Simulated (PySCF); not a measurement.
Gas-phase reaction: TiCl4.H2O + 3 TiOCl2 + 3 Cl2 → 2 HO2 + 4 TiCl4

Computed with PySCF and rigid-rotor harmonic-oscillator thermochemistry at 1 bar. S°(298 K) at PBE0/def2-TZVP differs from the NASA 1993 table for TiOCl2 (+10 J/mol/K); whether the harmonic model or the table's entry is off was not settled. † marks an energy on the PBE0/def2-TZVP geometry and frequencies. MP2 and CCSD(T) freeze the core. Open shells (unrestricted): HO2 (multiplicity 2); the rest are closed-shell singlets. Adducts (TiCl4.H2O) have no counterpoise correction, and HF, PBE, BLYP, B3LYP and PBE0 lack dispersion. TiCl4.H2O: computed as isolated molecules; such fragments, hydroxides, amides, oligomers or adducts are transient or little studied in the gas. MP2 isn't extrapolated to the basis-set limit; its ΔH°(298 K) is -61.2 kJ in def2-SVP and -40.0 kJ in def2-TZVPP. CCSD(T) isn't extrapolated to the basis-set limit. The harmonic model lacks anharmonicity and excited electronic states, which grow with temperature; levels with a mode under 35 cm⁻¹ are left out. Soft modes under 120 cm⁻¹ make the harmonic entropy rough for TiCl4.H2O, TiOCl2, TiCl4. Warning, large T1 diagnostic: TiCl4, TiCl4.H2O, TiOCl2 (CCSD(T)/def2-SVP†).

| level | ΔE electronic, kJ | ΔH°(298 K), kJ | ΔS°(298 K), J/K | ΔG°(1800 K), kJ |
|---|---|---|---|---|
| BLYP/def2-TZVP† | -273 | -272 | -218 | 115 |
| CCSD(T)/def2-SVP† | -231 | -229 | -218 | 158 |
| MP2/def2-SVP† | -62 | -61 | -218 | 326 |
| MP2/def2-TZVPP† | -41 | -40 | -218 | 348 |
| PBE0/def2-QZVP† | -286 | -285 | -218 | 102 |
| PBE0/def2-SVP† | -341 | -340 | -218 | 47 |
| LDA/def2-TZVP† | -311 | -310 | -218 | 77 |
ΔH° is lowest at PBE0/def2-SVP† and highest at MP2/def2-TZVPP†. No reference value is set beside these.
